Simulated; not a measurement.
DFT, PBE, plane waves, the program's default PAW files: Cu(111) slab of 8 layers, 1x1, N adatom, atoms displaced (Cu8N), unrelaxed, 9 atoms. Basis and mesh were picked for this test and aren't claimed converged.

```yaml
cell: 2.56, 2.56, 36.21 Å; 90, 90, 60°
distance_to_the_nearest_atom: 2.07 to 2.58 Å
task: single point
k mesh: 10×10×1
hamiltonian.xc: pbe
kind_of_files: paw
scf.occupations.method: gaussian
scf.occupations.width: 0.05 eV
scf.initial_density.chi_scale: 0.1
output.forces: true
binding of workers (--pin): off
k-point pools (--kpoint-pools): 1
memory maximum (--max-ram): 8GiB
accuracy: medium (default)
basis.precision: auto (default)
basis.xc_grid: 2 (default)
scf.eigensolver.kind: auto (default)
scf.convergence.dr2_threshold: 1e-07 (default)
scf.lower_state_search: light (default)
k-points after symmetry: 52
bands_at_the_start: 88
electrons: 157
plane waves at Γ: 4099
cutoff (eV): 420
FFT grid: 18×18×243
symmetry_operations: 1
```

Settings of this run: scf.mixing.algorithm = auto, scf.mixing.preconditioner = none; 4 threads.

| iteration | dr2 (eV) | Hψ |
|---|---|---|
| 1 | 6.16e4 | 84737 |
| 2 | 8.42e5 | 321170 |
| 3 | 8.32e5 | 154964 |
| 4 | 8.97e5 | 38127 |
| 5 | 6.41e5 | 101722 |
| 6 | 1.25e5 | 160694 |
| 7 | 8.79e4 | 123956 |
| 8 | 3.66e5 | 116828 |
| 9 | 6.44e5 | 116737 |
| 10 | 1.23e5 | 130282 |
| 11 | 1.45e5 | 160925 |
| 12 | 1.85e4 | 70240 |
| 13 | 2.25e4 | 70368 |
| 14 | 1.15e4 | 66940 |
| … | … | … |
| 31 | 1.01e3 | 10481 |
| 32 | 1.18e2 | 10357 |
| 33 | 7.50e1 | 10132 |
| 34 | 1.74e1 | 6323 |
| 35 | 7.26e0 | 7233 |
| 36 | 1.97e0 | 5744 |
| 37 | 3.73e1 | 7313 |
| 38 | 4.53e0 | 5669 |
| … | … | … |
| 53 | 1.69e-5 | 4468 |
| 54 | 2.56e-5 | 4963 |
| 55 | 1.84e-6 | 4434 |
| 56 | 1.34e-5 | 4785 |
| 57 | 6.92e-6 | 4427 |
| 58 | 7.57e-7 | 4427 |
| 59 | 1.20e-7 | 4443 |
| 60 | 5.55e-8 | 29812 |

It converged after 60 SCF iterations.

Problem. The cycle is slow. Which setting should be changed?

Solution. This is not unique; one that fits is scf.mixing.preconditioner = auto (default) (33 SCF iterations), all else kept. In that run the program took: scf.mixing.algorithm MSR1, scf.mixing.preconditioner LDOS, scf.eigensolver.kind band_cg, --slots 4. The change moves the result by: energy under 0.001 meV/atom, forces (largest component) 0.093 meV/Å. Counts are of single runs.

Keys are those of the program.
